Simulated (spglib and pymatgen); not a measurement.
LaNi$_{2}$GeP: a form to analyse

```
LaNi2GeP
1.0
   -2.04874     2.04874     4.94358
    2.04874    -2.04874     4.94358
    2.04874     2.04874    -4.94358
La Ni Ge P
1 2 1 1
Direct
  0.00308   0.00308   0.00000
  0.74460   0.24460   0.50000
  0.24460   0.74460   0.50000
  0.37161   0.37161   0.00000
  0.63610   0.63610   0.00000
```

### Question
Give the reciprocal lattice vectors (with 2π) and the volume of the Brillouin zone.

### Answer
rows in 1/Å:
```
0.0000  1.5334  0.6355
1.5334  0.0000  0.6355
1.5334  1.5334  0.0000
```

Zone volume 2.989 Å⁻³.

### Question
How many irreducible k-points remain of a Γ-centred 11×11×11 mesh, with time reversal?

### Answer
126 of 1331.

Structure: Materials Project mp-1223012, relaxed with DFT. Worked out with spglib and pymatgen to 0.01 Å.
